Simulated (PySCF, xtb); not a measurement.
Sn(OH)3(SiH3) (H6O3SiSn), SMILES [SiH3][Sn]([OH])([OH])[OH].

GFN2-xTB (xtb) at its own geometry gives an orbital gap of 3.20 eV and a dipole moment of 4.27 D.

Coordinates come from a PBE0-D3(BJ)/def2-SVP optimisation. The structure was generated by enumeration; whether it is a known compound was not checked. The def2 effective core potentials stand for the cores of Sn; spin–orbit coupling is left out. One conformer was computed; it need not be the lowest.

What does PySCF with r2SCAN/def2-TZVP give? (The exact figures need the calculation; the answer reports its results.)

gap 5.32 eV (levels -7.01 and -1.69 eV), dipole 0.84 D.
